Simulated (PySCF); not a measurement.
AlCl2, SMILES [Cl][Al+][Cl], charge +1.

The structure is a stationary point at ωB97X-D3(BJ)/def2-TZVP. The spin state was assumed, not searched. The isomer is the one that the SMILES or the coordinates give; other isomers of the formula were not compared.

The numbers are results of PySCF with ωB97X-D3(BJ)/def2-TZVP, not measurements.

Frequencies are harmonic and unscaled.

Modes within 1.5 cm⁻¹ of each other (mostly degenerate sets) share a row, with their intensities summed.

List the normal modes with their intensities. (Estimate from the structure and the level; the computed values follow.)


```tsv
mode	ν (cm⁻¹)	IR (km/mol)	moving atoms (share of kinetic energy)
1–2	139	103.5	Al 72 %, Cl 28 %
3	437	0.0	Cl 100 %
4	821	182.4	Al 72 %, Cl 28 %
```
